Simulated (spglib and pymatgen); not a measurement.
## SnPbF4: one structure

Space group P4/nmm, origin choice 1 (No. 129); a = 4.368 Å, b = 4.368 Å, c = 11.085 Å, α = 90.00°, β = 90.00°, γ = 90.00°

```json
[
 {"atom": "Sn", "site": "2c", "symmetry": "4mm", "x": "0.0000", "y": "0.5000", "z": "0.1428"},
 {"atom": "Pb", "site": "2c", "symmetry": "4mm", "x": "0.5000", "y": "0.0000", "z": "0.3811"},
 {"atom": "F", "site": "2c", "symmetry": "4mm", "x": "0.0000", "y": "0.5000", "z": "0.3342"},
 {"atom": "F", "site": "2b", "symmetry": "-4m2", "x": "0.5000", "y": "0.5000", "z": "0.5000"},
 {"atom": "F", "site": "4f", "symmetry": "2mm.", "x": "0.0000", "y": "0.0000", "z": "0.2014"}
]
```

**Question.** List the spots of the zero-order Laue zone for the beam along [110].

**Answer.** one of each Friedel pair, out to 0.63 1/Å (kinematic intensities, thin crystal, no double diffraction; above 0.5 % of the strongest):

```
hkl      g (1/Å)   d (Å)  I (%)
-------  -------  ------  -----
001        0.090  11.085    8.8
002        0.180   5.543    5.2
003        0.271   3.695    6.7
1 -1 0     0.324   3.089     82
1 -1 1     0.336   2.976    2.5
1 -1 -1    0.336   2.976    2.5
004        0.361   2.771     77
1 -1 3     0.422   2.370    9.8
1 -1 -3    0.422   2.370    9.8
005        0.451   2.217     15
1 -1 4     0.485   2.063    100
1 -1 -4    0.485   2.063    100
006        0.541   1.848     10
1 -1 5     0.555   1.801    2.6
1 -1 -5    0.555   1.801    2.6
007        0.631   1.584    2.0
```

Coordinates from mp-20815 of the Materials Project (computed, not measured). Worked out with spglib and pymatgen to 0.01 Å.
